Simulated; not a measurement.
Input and output of a self-consistent single point for GaAs (R3m, 2 atoms in the cell) (unnamed code).

Method of the run: PBEsol, PAW files made with PBE (plane waves; the unnamed code).

The change in words: lattice scaled by 0.98; kpoints.mp_grid.grid: 8 8 8 → 10 10 10. Reference geometry:
```xyz
2
Lattice="0.0000 2.8391 2.8391 2.8391 0.0000 2.8391 2.8391 2.8391 0.0000" Properties=species:S:1:pos:R:3 pbc="T T T"
Ga     0.0289     0.0289     0.0289
As     1.4196     1.4196     1.4196
```

Reference input (self-consistent single point, DFT, PBEsol, plane waves, PAW files made with PBE): basis.ecutwfc = 420 eV; kpoints.mp_grid.grid = 8 8 8; hamiltonian.xc = pbesol; hamiltonian.pseudopotentials = {kind: paw} (the program's default PAW files); scf.occupations.method = fermi_dirac; scf.occupations.width = 0.02 eV. This run's input differs from it in these lines:

Input for the unnamed code:
```diff
@@ -3,5 +3,5 @@
   lattice:
-    - [0.000000, 2.839125, 2.839125]
-    - [2.839125, 0.000000, 2.839125]
-    - [2.839125, 2.839125, 0.000000]
+    - [0.000000, 2.782342, 2.782342]
+    - [2.782342, 0.000000, 2.782342]
+    - [2.782342, 2.782342, 0.000000]
   atoms:
@@ -13,3 +13,3 @@
   mp_grid:
-    grid: [8, 8, 8]
+    grid: [10, 10, 10]
 hamiltonian:
```

The program printed (abridged):

```
SCF iter   1: F=—  HF=-8556.944917 eV  |F-HF|=—  |Δ(HF+E_count)|=         —  Δρ=4.42e-2  dr2=4.81e-1  ethr=3.10e-3  ⟨swp⟩=6.0  Hψ=10239  notcnv=0
all-band conjugate gradients solve this SCF's bands
preconditioner: auto → none
SCF iter   2: F=—  HF=-8556.848398 eV  |F-HF|=—  |Δ(HF+E_count)|=   9.65e-2  Δρ=1.92e-2  dr2=8.59e-2  ethr=1.72e-3  ⟨swp⟩=2.0  Hψ=3480  notcnv=0
SCF iter   3: F=—  HF=-8556.834058 eV  |F-HF|=—  |Δ(HF+E_count)|=   1.43e-2  Δρ=4.59e-3  dr2=4.66e-3  ethr=3.07e-4  ⟨swp⟩=2.1  Hψ=3624  notcnv=0
SCF iter   4: F=—  HF=-8556.830204 eV  |F-HF|=—  |Δ(HF+E_count)|=   3.85e-3  Δρ=8.46e-4  dr2=1.16e-4  ethr=1.67e-5  ⟨swp⟩=2.0  Hψ=3599  notcnv=0
SCF iter   5: F=—  HF=-8556.830251 eV  |F-HF|=—  |Δ(HF+E_count)|=   4.77e-5  Δρ=1.87e-4  dr2=1.28e-5  ethr=4.15e-7  ⟨swp⟩=2.0  Hψ=3713  notcnv=0
SCF iter   6: F=—  HF=-8556.830249 eV  |F-HF|=—  |Δ(HF+E_count)|=   2.30e-6  Δρ=5.33e-5  dr2=8.68e-7  ethr=4.59e-8  ⟨swp⟩=2.0  Hψ=3712  notcnv=0
SCF iter   7: F=-8556.830249 eV  HF=-8556.830249 eV  |F-HF|=3.23e-9  |Δ(HF+E_count)|=   5.13e-8  Δρ=1.12e-5  dr2=2.59e-8  ethr=3.57e-10  ⟨swp⟩=6.1  Hψ=10892  notcnv=0
SCF 1 converged in 7 iterations: F = -8556.830249 eV  dr2 = 2.59e-8
Free energy (F): -8556.830249 eV
Internal energy: -8556.830249 eV  (E = F + TS)
E sigma→0 (E₀):  -8556.830249 eV
Fermi energy:    8.894394 eV
--- Forces (eV/Å), atoms counted from 1 ---
  atom   1  Ga    -0.31784818    -0.31784818    -0.31784818
  atom   2  As     0.31784161     0.31784161     0.31784161
--- Stress (GPa, compression-positive) ---
        4.034810       1.041272       1.041272
        1.041272       4.034810       1.041272
        1.041272       1.041272       4.034810
  P = ⅓ Tr σ = 4.0348 GPa (40.348 kbar)
  The stress holds the Pulay correction. Without it, at fixed plane waves, as pw.x and ABINIT print it: P = 4.0038 GPa
```

The run converged in 7 iterations. Against the reference run the free energy rises by 11.3 meV/atom, the pressure goes from -0.62 to 4.03 GPa, the largest force goes from 0.485 to 0.551 eV/Å and the gap on the mesh goes from 0.262 to 0.716 eV.

The starting cell has typed, rounded lattice constants, without a prior relaxation at this level. Its lattice was rescaled by up to half a per cent. One atom was moved a little off its site on purpose. For this run, on top of that: lattice scaled by 0.98. With a pressure of about 4 GPa the cell is away from its equilibrium volume at this level. The unnamed code's pressure includes its estimate of the finite-basis (Pulay) stress.
